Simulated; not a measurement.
Consider the formation energy of SrCoO3 (cubic perovskite, Pm-3m) from the elements. Reaction: Co (hcp) + Sr (fcc) + 3/2 O2 (gas) → SrCoO3 (cubic perovskite). A negative value means that the right-hand side lies lower. The value is per atom of the solid.

SrCoO3 (cubic perovskite, Pm-3m), 5 atoms in the cell; this is a cell whose start was taken from, or built on, an entry of a structure database, and that this text hasn't matched to a measured one; metallic (partly filled levels) with PBE; spin state with PBE: net moment 2.5 μB a cell, k-point mesh 10×10×10 on the run's own vectors.
```yaml
crystal:
  lattice:
    - [3.82890, 0.00000, 0.00000]
    - [0.00000, 3.82890, 0.00000]
    - [0.00000, 0.00000, 3.82890]
  atoms:
    - { symbol: Sr, position: [0.00000, 0.00000, 0.00000] }
    - { symbol: Co, position: [0.50000, 0.50000, 0.50000] }
    - { symbol: O, position: [0.50000, 0.50000, 0.00000] }
    - { symbol: O, position: [0.00000, 0.50000, 0.50000] }
    - { symbol: O, position: [0.50000, 0.00000, 0.50000] }
```

Co (hcp, P6₃/mmc), 2 atoms in the cell; spin state with PBE: parallel moments, net moment 3.2 μB a cell, k-point mesh 30×30×16 on the run's own vectors. Conventional cell: a = b = 2.4934 Å, c = 4.0369 Å, α = β = 90.00°, γ = 120.00°.

Sr (fcc, Fm-3m), 1 atom in the cell, k-point mesh 18×18×18 on the run's own vectors. Conventional cell: a = b = c = 6.0386 Å, α = β = γ = 90.00°.

An isolated O2 molecule (triplet) in a box of 11 × 11 × 13 Å.

Computed with an electronic-structure code (plane waves, PAW), the program's default PAW set, cutoff 420 eV. The structures are at rest with PBE; other levels are single points on them. Neutral cells; Fermi-Dirac smearing of at most 0.10 eV in the solids, energies taken to zero width. The lattices are those relaxed with PBE, so at other levels the solids can be strained. The PAW files were made for PBE and serve at the other functionals too. Space groups of crystals are read within 0.01 Å. Static lattices, no vibrational contributions. No structure search was made; lower ones may exist. No Hubbard U is applied. Spin states are those reached from the starting moments, not proven ground states. Where moments are parallel, another order may lie lower.

Q: Estimate the value that LDA returns for this input.

A: -2.06 eV/atom, for Co (hcp) + Sr (fcc) + 3/2 O2 (gas) → SrCoO3 (cubic perovskite).

The program is a quantum-chemistry and plane-wave code.
